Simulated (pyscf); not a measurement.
One four-centre exchange on the singlet surface with elements of a group swapped. ωB97M-D3(BJ)/def2-TZVP, kJ/mol, from the separated reactants. PySCF, gas phase, ωB97X-D3(BJ)/def2-SVP geometries.

```tsv
step	barrier	reaction energy	imaginary mode (i cm⁻¹)
`[CH4]` + `[CH3][In]([CH3])[NH2]` -> `[CH3][In]([CH3])[CH3]` + `[NH3]`	[?]	[?]	1575
`[CH4]` + `[CH3][Al]([CH3])[NH2]` -> `[CH3][Al]([CH3])[CH3]` + `[NH3]`	126.0	+106.1	1504
`[CH4]` + `[CH3][Ga]([CH3])[NH2]` → `[CH3][Ga]([CH3])[CH3]` + `[NH3]`	140.8	+69.0	1563
```

**Question.** Fill in the missing entries.

**Answer.** 
- `[CH4]` + `[CH3][In]([CH3])[NH2]` -> `[CH3][In]([CH3])[CH3]` + `[NH3]`, barrier: 126.2
- `[CH4]` + `[CH3][In]([CH3])[NH2]` -> `[CH3][In]([CH3])[CH3]` + `[NH3]`, reaction energy: +48.2

Row 1: On the product side the descent ends in an adduct with a In–N contact, 77.9 kJ/mol under the separated species and 148.8 kJ/mol under the saddle at ωB97X-D3(BJ)/def2-TZVP. Row 2: On the product side the descent ends in an adduct with a Al–N contact (not fully relaxed), 115.7 kJ/mol under the separated species and 130.7 kJ/mol under the saddle at ωB97X-D3(BJ)/def2-TZVP. Row 3: On the product side the descent ends in an adduct with a Ga–N contact (not fully relaxed), 86.1 kJ/mol under the separated species and 152.9 kJ/mol under the saddle at ωB97X-D3(BJ)/def2-TZVP. Each row is the saddle that its search found. Elements up to Kr have no core potential and no relativistic terms here. Elements past Kr carry the def2 core potentials, without spin-orbit coupling.
